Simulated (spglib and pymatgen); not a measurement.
Simulated powder pattern, Fe Kα, λ = 1.93735 Å (kinematic, ideal powder, no thermal factors, no anomalous dispersion; the 14 strongest lines at most, above 1 %, up to 2θ = 90°):

| 2θ (°) | I/Imax (%) |
|---|---|
| 14.59 | 20 |
| 31.67 | 26 |
| 39.95 | 78 |
| 41.04 | 100 |
| 42.75 | 70 |
| 44.79 | 31 |
| 50.39 | 67 |
| 53.63 | 27 |
| 57.78 | 61 |
| 73.29 | 40 |
| 75.94 | 28 |
| 82.75 | 17 |
| 85.60 | 31 |
| 86.19 | 21 |

### Question
To which candidate does the pattern belong?
A) Er(TiGa2)2, I4/mmm (No. 139), a = b = 6.6951 Å, c = 5.4152 Å, α = β = γ = 90.00°
B) CeTiGe, P4/nmm, origin choice 1 (No. 129), a = b = 4.0624 Å, c = 7.8451 Å, α = β = γ = 90.00°
C) ErTiGe, P4/nmm, origin choice 1 (No. 129), a = b = 4.0102 Å, c = 7.6270 Å, α = β = γ = 90.00°
D) SmTiGe, I4/mmm (No. 139), a = b = 4.0769 Å, c = 15.6819 Å, α = β = γ = 90.00°

### Answer
C, ErTiGe, P4/nmm, origin choice 1 (No. 129), a = b = 4.0102 Å, c = 7.6270 Å, α = β = γ = 90.00°

Other candidates: CeTiGe, DFT-relaxed, Materials Project mp-19860; SmTiGe, DFT-relaxed, Materials Project mp-10454; Er(TiGa2)2, DFT-relaxed, Materials Project mp-11435.

Coordinates from mp-4743 of the Materials Project (computed, not measured). By spglib and pymatgen, symprec 0.01 Å.
